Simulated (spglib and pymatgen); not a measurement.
## CuP4S3Br in Cmce

```cif
data_Br8Cu8P32S24
_chemical_formula_sum 'Cu8 P32 S24 Br8'
_space_group_name_H-M_alt 'Cmce'
_space_group_IT_number 64
_space_group_name_Hall '-C 2ac 2'
_cell_length_a 7.70624
_cell_length_b 22.24401
_cell_length_c 10.34863
_cell_angle_alpha 90.000
_cell_angle_beta 90.000
_cell_angle_gamma 90.000
loop_
_atom_site_label
_atom_site_type_symbol
_atom_site_symmetry_multiplicity
_atom_site_Wyckoff_symbol
_atom_site_fract_x
_atom_site_fract_y
_atom_site_fract_z
_atom_site_occupancy
Cu1 Cu 8 d 0.30425 0.00000 0.00000 1
P1 P 8 f 0.00000 0.28549 0.47095 1
P2 P 8 f 0.00000 0.11814 0.21415 1
P3 P 16 g 0.14384 0.08122 0.04095 1
S1 S 16 g 0.29053 0.34350 0.06832 1
S2 S 8 f 0.00000 0.21035 0.17469 1
Br1 Br 8 f 0.00000 0.47092 0.17739 1
```

Task: Do the factor-group analysis of the Γ-point phonons.

Result: Point group mmm, 36 atoms in the primitive cell, 108 modes. Γ = 15Ag + 12B1g + 12B2g + 15B3g + 11Au + 16B1u + 16B2u + 11B3u. Acoustic: B1u + B2u + B3u. IR active: 15B1u + 15B2u + 10B3u. Raman active: 15Ag + 12B1g + 12B2g + 15B3g. Silent: 11Au. (Labels as in phonopy's character tables, standard setting.)

The structure is the DFT-relaxed one (GGA, GGA+U or r2SCAN) of Materials Project entry mp-1197804. By spglib and pymatgen, symprec 0.01 Å.
